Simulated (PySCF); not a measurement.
Gas-phase reaction: 2 H₃SiSiCl₃ = 3 SiCl₂ + 5 H + SiH

Computed with PySCF (xtb for GFN2) and rigid-rotor harmonic-oscillator thermochemistry at 1 bar. † marks an energy on the PBE0/def2-TZVP geometry and frequencies; other levels use their own. MP2 freezes the core. Open shells (unrestricted): H (multiplicity 2), SiH (multiplicity 2); the rest are closed-shell singlets. GFN2 has no spin-polarisation term. Spin-orbit splitting is ignored; it lowers the true energy and changes the entropy of SiH. H₃SiSiCl₃: computed as isolated molecules; such fragments, hydroxides, amides, oligomers or adducts are transient or little studied in the gas. MP2 isn't extrapolated to the basis-set limit.

GFN2-xTB gives ΔH°(298 K) = 2039 kJ.

Task: What do LDA/def2-TZVP†, PBE/def2-TZVP†, MP2/def2-SVP† give?

Result: LDA/def2-TZVP†: 2005 kJ; PBE/def2-TZVP†: 1772 kJ; MP2/def2-SVP†: 1774 kJ. For scale, ΔH°(298 K) is 2039 kJ at this level, 1828 kJ at ωB97M-V/def2-TZVP†, and runs from 1516 to 2039 kJ over the 19 levels computed († marks an energy on the PBE0/def2-TZVP geometry).
